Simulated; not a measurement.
Quick settings and what they miss: Ag₃Au (P1, 4 atoms in the cell)

Self-consistent single point.

```
Ag3Au
1.0
    4.11109     0.00000     0.00000
    0.00000     4.11109     0.00000
    0.00000     0.00000     4.11109
Ag Au
3 1
Direct
  0.49325   0.99429   0.49861
  0.99640   0.50421   0.50068
  0.50689   0.49936   0.99973
  0.00346   0.00215   0.00098
```

Method of the run: PBEsol, PAW files made with PBE (plane waves).

Base settings: basis.ecutwfc = 30.9 Ry; kpoints.mp_grid.grid = 6 6 6; hamiltonian.xc = pbesol; hamiltonian.pseudopotentials = {kind: paw} (the program's default PAW files); scf.occupations.method = cold; scf.occupations.width = 0.01 Ry.

Tight run (finer mesh or higher cutoff; not a proven limit): basis.ecutwfc: 30.9 Ry → 43.4 Ry; kpoints.mp_grid.grid: 6 6 6 → 9 9 9; scf.convergence.dr2_threshold: default (1e-07 eV) → 1e-09 eV. It gave Fermi level (on the code's own zero) 17.27 eV; pressure -4.75 GPa; largest force (vector length) 0.198 eV/Å.

Quick runs, as changes from the base:
- A: the base itself
- B: basis.ecutwfc: 30.9 Ry → 21.7 Ry; kpoints.mp_grid.grid: 6 6 6 → 8 8 8; scf.occupations.method: cold → methfessel_paxton; scf.occupations.width: 0.01 Ry → 0.02 Ry
- C: basis.ecutwfc: 30.9 Ry → 24.6 Ry; kpoints.mp_grid.grid: 6 6 6 → 2 2 2
- D: basis.ecutwfc: 30.9 Ry → 21.7 Ry; kpoints.mp_grid.grid: 6 6 6 → 4 4 4; scf.occupations.method: cold → fermi_dirac; scf.occupations.width: 0.01 Ry → 0.0147 Ry
- E: basis.ecutwfc: 30.9 Ry → 15.4 Ry; kpoints.mp_grid.grid: 6 6 6 → 4 4 4; hamiltonian.xc: pbesol → lda; kpoints.mp_grid.shift: default → 0.5 0.5 0.5; scf.convergence.dr2_threshold: default (1e-07 eV) → 0.001 eV [LDA (PW92)]
- F: basis.ecutwfc: 30.9 Ry → 15.4 Ry; kpoints.mp_grid.grid: 6 6 6 → 2 2 2

Energies are extrapolated to zero smearing width, which holds to low order in the width alone.

Dashes: energy of E, another energy zero.

† marks runs with another functional, U, potentials or spin treatment: their distance from the tight run is not a convergence error alone.

The count of work is k-points × plane waves × bands × iterations; it is no time. 

Pressures in the table are the program's without its Pulay estimate, at a fixed set of plane waves; the tight run's value above holds the estimate.

The starting cell comes from a database of computed structures (which also holds hypothetical and non-ambient phases and stackings), without a prior relaxation at this level. Its atoms were displaced at random from the sites of space group no. 221. In the base run, with a pressure of about -5 GPa the cell is away from its equilibrium volume at this level.

```csv
run,energy less tight (meV/atom),pressure less tight (GPa),largest miss in a force vector (eV/Å),count of work / tight
A,11.6,0.14,0.002,0.15
B,110.3,-10.40,0.014,0.20
C,245.8,2.75,0.074,0.0074
D,126.7,-10.76,0.016,0.029
E†,–,-286.72,0.339,0.0096
F,5419.7,-252.51,0.356,0.0036
```

Among the runs at the tight run's level, the energy misses run from 11.6 to 5419.7 meV/atom.

Keys are those of the program.
